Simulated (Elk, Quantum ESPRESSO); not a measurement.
An Elk input for a self-consistent single point of TiPd (P1, 2 atoms in the cell) (DFT, LDA (PW92), all-electron FP-LAPW, Elk's shipped species files, APW+lo basis with extra local orbitals):

```
tasks
  0

xctype
  3

rgkmax
  7.5

gmaxvr
  16.0

nxlo
  2

lorbcnd
  .true.

lmaxi
  2

stype
  0

swidth
  0.00183747

scale
  1.889726125

avec
    3.1758000000    0.0000000000    0.0000000000
    0.0000000000    3.1758000000    0.0000000000
    0.0000000000    0.0000000000    3.1758000000

atoms
  2   : nspecies
  'Ti.in'   : spfname
  1   : natoms; atposl, bfcmt below
  0.5108640000  0.5038890000  0.5031410000    0.0 0.0 0.0
  'Pd.in'   : spfname
  1   : natoms; atposl, bfcmt below
  -0.0108640000  -0.0038890000  -0.0031410000    0.0 0.0 0.0

ngridk
  9 9 9
```

Problem. Write the same calculation as an input for Quantum ESPRESSO.

Solution. One input that does it (others would too):

```fortran
&control
 calculation = 'scf',
 prefix = 'tipd',
 outdir = './out',
 pseudo_dir = './',
 tprnfor = .true.,
 tstress = .true.,
/
&system
 ibrav = 0,
 nat = 2,
 ntyp = 2,
 ecutwfc = 50,
 ecutrho = 400,
 occupations = 'smearing',
 smearing = 'gaussian',
 degauss = 0.0036749,
/
&electrons
 conv_thr = 1.0d-9,
 mixing_beta = 0.4,
/
ATOMIC_SPECIES
Ti    47.8670  ti_lda_v1.4.uspp.F.UPF
Pd   106.4200  pd_lda_v1.4.uspp.F.UPF
ATOMIC_POSITIONS angstrom
Ti    1.62240189    1.60025069    1.59787519
Pd   -0.03450189   -0.01235069   -0.00997519
K_POINTS automatic
9 9 9  0 0 0
CELL_PARAMETERS angstrom
   3.17580000     0.00000000     0.00000000
   0.00000000     3.17580000     0.00000000
   0.00000000     0.00000000     3.17580000
```

Basis, cutoffs, solver keys and any potentials are the target program's own. This input uses DFT, LDA (PZ), plane waves, GBRV 1.5 ultrasoft (LDA) pseudopotentials. LDA parametrisations can differ slightly between programs.

The starting cell comes from a database of computed structures (which also holds hypothetical and non-ambient phases and stackings), without a prior relaxation at this level. Its atoms were displaced at random from the sites of space group no. 221.
